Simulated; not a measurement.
Trial structure: [ZrCl2(CH3)]+, start shape: trigonal planar.

```xyz
7

Zr     0.6163     1.0675     0.0000
Cl     3.4881     1.0675     0.0000
Cl    -0.8195     3.5545     0.0000
C     -0.6848    -1.1860     0.0000
H     -0.8667    -1.5012    -1.0275
H     -0.0961    -1.9461     0.5137
H     -1.6373    -1.0562     0.5137
```
Charge +1, spin multiplicity 1.

Q: What does the optimisation end at, by B3LYP (VWN5)-D3(BJ)/def2-TZVP with def2 ECPs, restricted?

A: After 18 energy evaluations the energy has fallen by 437.7 kJ/mol and the intended bonds are there, in a shape that is pyramidal, angles summing to 319°. The end point (Cs): first-order saddle, 88i cm⁻¹. The lowest imaginary mode moves mainly H5, H6, H7. The symmetry of the start probably held the run here.
Displaced along the imaginary mode, the structure relaxes by a further 2.42 kJ/mol and now the bonds are those of the previous point, in a shape that is pyramidal, angles summing to 315° (now against before: another conformation, Cl–Zr–C–H torsions 57/64/177° against 7/122/123°). The end point (Cs): minimum.

Final geometry:
```xyz
7

Zr     0.6719     0.8512    -0.6864
Cl     2.4379     0.8541     0.7464
Cl    -0.6982     2.5961    -0.1866
C     -0.4616    -0.8429    -0.0397
H     -1.3731    -0.8976    -0.6517
H      0.1498    -1.7431    -0.1957
H     -0.7542    -0.8020     1.0134
```

Bonds are judged by distance (1.2 times the sum of covalent radii, 1.32 for bridging hydrogen, 1.5 where pieces are held stiffly; atoms across a flat four-ring of two O, N, S or halogen bridges, and doubly bridged s-block atoms, are not joined).
